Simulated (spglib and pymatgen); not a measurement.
Space group Pm-3m (No. 221); a = b = c = 2.8776 Å, α = β = γ = 90.00°

```csv
atom,site,symmetry,x,y,z
Ga,1a,m-3m,0.0000,0.0000,0.0000
Ni,1b,m-3m,0.5000,0.5000,0.5000
```

Problem. List the strongest reflections for Cu Kα radiation (λ = 1.54184 Å).

Solution. Simulated powder pattern, Cu Kα, λ = 1.54184 Å (kinematic, ideal powder, no thermal factors, no anomalous dispersion; the 30 strongest lines at most, above 1 %, up to 2θ = 90°):

```json
[
 {"2θ (°)": "44.53", "I/Imax (%)": "100", "hkl": "(110)"},
 {"2θ (°)": "64.80", "I/Imax (%)": "15", "hkl": "(200)"},
 {"2θ (°)": "82.03", "I/Imax (%)": "30", "hkl": "(211)"}
]
```

Structure: Materials Project mp-1941, relaxed with DFT. Worked out with spglib and pymatgen to 0.01 Å.
